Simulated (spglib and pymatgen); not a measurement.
```
CELL_PARAMETERS angstrom
     -2.06691     2.07545     7.67963
      2.06691    -2.07545     7.67963
      2.06691     2.07545    -7.67963
ATOMIC_POSITIONS crystal
  Nd 0.62948 0.37948 0.25000
  Nd 0.37052 0.62052 0.75000
  Si 0.21353 0.96353 0.25000
  Si 0.78647 0.03647 0.75000
  Ge 0.04955 0.79955 0.25000
  Ge 0.95045 0.20045 0.75000
```

Task: Write the same structure as an XYZ file.

Result: 
```xyz
6
Lattice="-2.0669 2.0754 7.6796 2.0669 -2.0754 7.6796 2.0669 2.0754 -7.6796" Properties=species:S:1:pos:R:3 pbc="T T T"
Nd     0.0000     1.0377     5.8285
Nd     2.0669     1.0377     1.8511
Si     2.0669    -1.0377     7.1195
Si     0.0000     3.1132     0.5602
Ge     2.0669    -1.0377     4.6009
Ge     0.0000     3.1132     3.0788
```

The structure is the DFT-relaxed one (GGA, GGA+U or r2SCAN) of Materials Project entry mp-1077182. By spglib and pymatgen, symprec 0.01 Å.
